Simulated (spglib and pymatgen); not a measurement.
Space group P4/nmm, origin choice 1 (No. 129); a = 3.592 Å, b = 3.592 Å, c = 5.268 Å, α = 90.00°, β = 90.00°, γ = 90.00°

| atom | site | symmetry | x | y | z |
|---|---|---|---|---|---|
| Fe | 2a | -4m2 | 0.0000 | 0.0000 | 0.0000 |
| S | 2c | 4mm | 0.5000 | 0.0000 | 0.2321 |

In the conventional cell, repeated periodically, the S atom at (0.5000, 0.0000, 0.2321) of the first cell is removed; no atom relaxes.

What space group results, and how do the sites split?

Tetragonal, point group 4mm (order 8, from 16), Pearson symbol tP3. Sites in one of the equivalent settings:

Space group P4mm (No. 99); a = b = 3.5924 Å, c = 5.2683 Å, α = β = γ = 90.00°

| atom | site | symmetry | x | y | z |
|---|---|---|---|---|---|
| Fe | 2c | 2mm. | 0.0000 | 0.5000 | 0.0000 |
| S | 1a | 4mm | 0.0000 | 0.0000 | 0.7679 |

The structure is the DFT-relaxed one (GGA, GGA+U or r2SCAN) of Materials Project entry mp-505531. Worked out with spglib and pymatgen to 0.01 Å.
